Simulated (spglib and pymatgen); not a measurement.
Simulated powder pattern, Cu Kα, λ = 1.54184 Å (kinematic, ideal powder, no thermal factors, no anomalous dispersion; the 14 strongest lines at most, above 1 %, up to 2θ = 90°):

```tsv
2θ (°)	I/Imax (%)
15.33	16
23.57	14
30.14	99
30.94	33
36.30	28
37.47	100
37.53	37
45.43	21
49.40	18
59.49	14
60.35	19
67.69	18
69.36	13
73.58	15
```

Q: Pick the candidate that matches the pattern.
A) La2O3, P-3m1 (No. 164), a = b = 3.9308 Å, c = 6.1120 Å, α = β = 90.00°, γ = 120.00°
B) LaAu, Cmcm (No. 63), a = 3.9927 Å, b = 11.5606 Å, c = 4.7929 Å, α = β = γ = 90.00°
C) LaI3, Cmcm (No. 63), a = 4.4552 Å, b = 14.6294 Å, c = 10.1612 Å, α = β = γ = 90.00°
D) LaAu2, Imma (No. 74), a = 4.7300 Å, b = 7.4113 Å, c = 8.2773 Å, α = β = γ = 90.00°

A: B, LaAu, Cmcm (No. 63), a = 3.9927 Å, b = 11.5606 Å, c = 4.7929 Å, α = β = γ = 90.00°

Other candidates: La2O3, DFT-relaxed, Materials Project mp-1968; LaAu2, DFT-relaxed, Materials Project mp-1072087; LaI3, DFT-relaxed, Materials Project mp-27979.

Structure: Materials Project mp-1002136, relaxed with DFT. By spglib and pymatgen, symprec 0.01 Å.
